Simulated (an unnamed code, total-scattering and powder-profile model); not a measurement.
**SrCuS₂: reading the sample from its peak shapes and positions**

Space group Cmcm (no. 63), a = 4.1069 Å, b = 19.1413 Å, c = 4.5458 Å.

```csv
site,atom,x,y,z
4c,Sr,0,0.6652,3/4
4c,Cu,0,0.9354,3/4
4c,S,0,0.8192,3/4
4c,S,1/2,0.5506,3/4
```

The structure is made up (other elements in a known structure type) and was relaxed with DFT (PBEsol) in that symmetry; it need not be stable.

Simulated profile: kinematic lines, pseudo-Voigt shape with a Gaussian part from the instrument and a Lorentzian part 0.9λ/(D cos θ) + 4ε tan θ from the sample; no absorption or asymmetry.

Set-up: Mo Kα1+Kα2 X-rays, λ = 0.709319 Å (Kα1); 2° to 25° in steps of 0.01°; instrument width H² = U tan²θ + V tan θ + W with U = 0.0143, V = -0.00796, W = 0.00498 deg²; strongest peak 10000 counts, Poisson noise, background 5 % of it at low angle.

Reference scan (large, strain-free, randomly oriented crystallites), peaks as picked:

```
2θ (°)  height  FWHM (°)
 4.257     3.2     0.082
 8.509    11.8     0.095
 9.910     3.6     0.080
10.138    32.4     0.100
11.791    46.1     0.110
12.357    24.5     0.116
12.763     5.3     0.110
13.536   100.0     0.075
13.615    49.7     0.025
14.554     5.0     0.077
14.637     2.9     0.030
14.822     5.7     0.064
15.612     2.9     0.068
17.055    25.7     0.157
17.944    59.4     0.075
18.052    29.3     0.044
19.287    10.3     0.067
19.401     5.5     0.051
19.891    29.5     0.065
20.066    24.0     0.097
20.195    10.6     0.056
20.654     7.4     0.067
20.781     4.0     0.055
21.353     5.9     0.059
```

Second sample, same set-up:

```
2θ (°)  height  FWHM (°)
 4.158     3.2     0.081
 8.408    12.0     0.094
 9.814     3.2     0.094
10.039    32.6     0.099
11.693    46.3     0.108
12.257    24.8     0.111
12.669     5.3     0.084
13.436   100.0     0.074
13.516    50.3     0.024
14.454     5.0     0.079
14.724     4.8     0.075
14.809     2.9     0.032
15.515     3.0     0.065
16.953    25.1     0.158
17.844    58.4     0.076
17.952    29.3     0.046
19.187    10.8     0.066
19.302     5.2     0.051
19.791    29.5     0.064
19.964    24.0     0.096
20.095    10.3     0.056
20.557     7.7     0.063
20.688     3.6     0.053
21.254     5.7     0.062
```

Picked widths are read at half the prominence, so those of peaks with close neighbours or at the end of the range are artefacts.

With this source every line has a Kα2 partner of half the height 0.693° tan θ higher; where the pair is resolved both are picked and the widths read narrow. Widths of the Kα1 components of isolated lines, as a doublet fit would give them without noise (reference, second sample): 020 0.069° and 0.069°, 040 0.067° and 0.067°, 021 0.066° and 0.066°, 110 0.066° and 0.066°, 130 0.066° and 0.066°, 041 0.066° and 0.066°, 060 0.065° and 0.065°, 111 0.065° and 0.065°, 150 0.065° and 0.065°, 131 0.065° and 0.065°, 061 0.065° and 0.065°, 081 0.064° and 0.064°.

Q: Name the cause of the difference and estimate its size.

Widths and heights agree; positions don't:

| hkl | 2θ ref (°) | shift (°) | shift / cos θ |
| --- | --- | --- | --- |
| 020 | 4.257 | -0.099 | -0.099 |
| 040 | 8.509 | -0.101 | -0.101 |
| 021 | 9.910 | -0.096 | -0.096 |
| 110 | 10.138 | -0.100 | -0.100 |
| 130 | 11.791 | -0.099 | -0.099 |
| 041 | 12.357 | -0.101 | -0.101 |
| 060 | 12.763 | -0.094 | -0.095 |
| 111 | 13.536 | -0.100 | -0.101 |
| 150 | 14.554 | -0.100 | -0.101 |
| 131 | 14.822 | -0.097 | -0.098 |
| 061 | 15.612 | -0.097 | -0.097 |
| 081 | 19.287 | -0.099 | -0.101 |
| 112 | 20.654 | -0.098 | -0.099 |
| 082 | 24.858 | -0.100 | -0.102 |

A zero error is the same at all angles, a displaced sample goes as −2s cos θ/R and a changed cell grows as tan θ. Over this short range cos θ hardly changes, so a zero error and a displacement look alike.

The simulation used zero shift -0.1°.

Measured cost: 94 s on 4 threads of Arm Neoverse V2, shared host (unnamed code, cell relaxation, PBEsol, spin-polarised, SrCuS2, 8 atoms, k-mesh 7×7×6, cutoff 420 eV).

[Logs are printed without paths, hosts, clocks, repeated set-up lines and the standing remarks that a program may print on its own settings, such as how far it seeks lower states.]

[A formula made up here can match a known compound.]
